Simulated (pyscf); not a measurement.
H₂N–Zr(NH₂)(NH₂)–SH + ammonia (NH₃) → H₂N–Zr(NH₂)(NH₂)–NH₂ + H₂S (four-centre exchange; singlet surface; S–Zr, H–N broken, N–Zr, H–S formed). Structures and frequencies: ωB97X-D3(BJ)/def2-SVP in PySCF. Energies in eV from the separated reactants.

```tsv
level	barrier	reaction energy
ωB97X-D3(BJ)/def2-TZVP	0.42	+0.63
PBE/def2-TZVP	0.42	+0.52
r²SCAN/def2-TZVP	0.37	+0.54
PBE0-D3(BJ)/def2-TZVP	0.38	+0.56
ωB97M-D3(BJ)/def2-TZVP	0.45	+0.46
HF/def2-TZVP	1.07	+0.45
```

On the reactant side the descent ends in an adduct with a N–Zr contact (not fully relaxed), 0.89 eV under the separated species and 1.31 eV under the saddle at ωB97X-D3(BJ)/def2-TZVP. On the product side the descent ends in an adduct with a S–Zr contact, 0.37 eV under the separated species and 0.16 eV under the saddle at ωB97X-D3(BJ)/def2-TZVP. At ωB97X-D3(BJ)/def2-TZVP, PBE, r²SCAN, PBE0-D3(BJ), ωB97M-D3(BJ) the saddle lies under the separated products, which points to a path from their complex (located at ωB97X-D3(BJ) alone), and parting the products costs more than the saddle. What is counted as formed (N–Zr) is already present as a longer contact in the reactant adduct; forming that adduct is a step of its own. What is counted as broken (S–Zr) persists as a longer contact in the product adduct; parting that adduct is a step of its own. This is the saddle that the search found; another between the same sides may lie lower. Elements past Kr carry the def2 core potentials, without spin-orbit coupling.
